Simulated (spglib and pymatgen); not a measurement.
```cif
data_Ge2Ni4
_chemical_formula_sum 'Ni4 Ge2'
_space_group_name_H-M_alt 'P63/mmc'
_space_group_IT_number 194
_space_group_name_Hall '-P 6c 2c'
_cell_length_a 3.97981
_cell_length_b 3.97981
_cell_length_c 5.02388
_cell_angle_alpha 90.000
_cell_angle_beta 90.000
_cell_angle_gamma 120.000
loop_
_atom_site_label
_atom_site_type_symbol
_atom_site_symmetry_multiplicity
_atom_site_Wyckoff_symbol
_atom_site_fract_x
_atom_site_fract_y
_atom_site_fract_z
_atom_site_occupancy
Ni1 Ni 2 d 0.66667 0.33333 0.25000 1
Ni2 Ni 2 a 0.00000 0.00000 0.00000 1
Ge1 Ge 2 c 0.33333 0.66667 0.25000 1
```

Problem. What layers does a cut along (001) meet, and what is the surface unit cell?

Solution. Surface mesh 3.980 Å × 3.980 Å, angle 120.0°, area 13.72 Å². The stacking repeats (up to a lateral shift) every 5.024 Å. Layers (atoms within 0.1 Å grouped), per mesh:

```json
[
 {"layer": "1", "height (Å)": "0.00", "atoms": "Ni", "gap to next (Å)": "1.26"},
 {"layer": "2", "height (Å)": "1.26", "atoms": "Ge Ni", "gap to next (Å)": "1.26"},
 {"layer": "3", "height (Å)": "2.51", "atoms": "Ni", "gap to next (Å)": "1.26"},
 {"layer": "4", "height (Å)": "3.77", "atoms": "Ge Ni", "gap to next (Å)": "1.26"}
]
```

The structure is the DFT-relaxed one (GGA, GGA+U or r2SCAN) of Materials Project entry mp-1594. (spglib and pymatgen; tolerance 0.01 Å.)
